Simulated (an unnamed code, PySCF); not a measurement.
Spin states of F2Mo (SMILES [F][Mo][F]), each relaxed with B3LYP-D3(BJ)/def2-TZVP.
State 1 (charge 0, multiplicity 5):
```csv
atom,x (Å),y (Å),z (Å)
Mo,0.3701,0.2377,0.1550
F,-0.4140,1.1949,-1.2629
F,0.0108,-1.3851,1.0376
```
State 2 (charge 0, multiplicity 1):
```tsv
atom	x (Å)	y (Å)	z (Å)
Mo	0.2639	0.1760	0.1052
F	-0.3630	1.2338	-1.2459
F	0.0659	-1.3624	1.0704
```

Singlets are restricted, other states unrestricted; no spin–orbit coupling, no relativity up to Kr; see below for the cores. The largest T1 diagnostic is 0.027.

Codes used: unnamed code (Gaussian orbitals); PySCF for the dispersion terms. Values without a source in brackets are computed. In def2 rows elements past Kr take small-core potentials, without spin–orbit coupling.

Question: One of these levels gives 2.047 eV for the energy of the multiplicity-1 state less that of the multiplicity-5 state. Name it.
A) B3LYP/def2-TZVPP
B) PBE0/def2-TZVPP
C) BLYP-D4/def2-TZVPP
D) BHLYP-D4/def2-TZVPP

Answer: D, BHLYP-D4/def2-TZVPP. The others give 1.490 (BLYP-D4/def2-TZVPP), 1.735 (B3LYP/def2-TZVPP), 2.238 (PBE0/def2-TZVPP)

The unnamed code is a quantum-chemistry and plane-wave program.
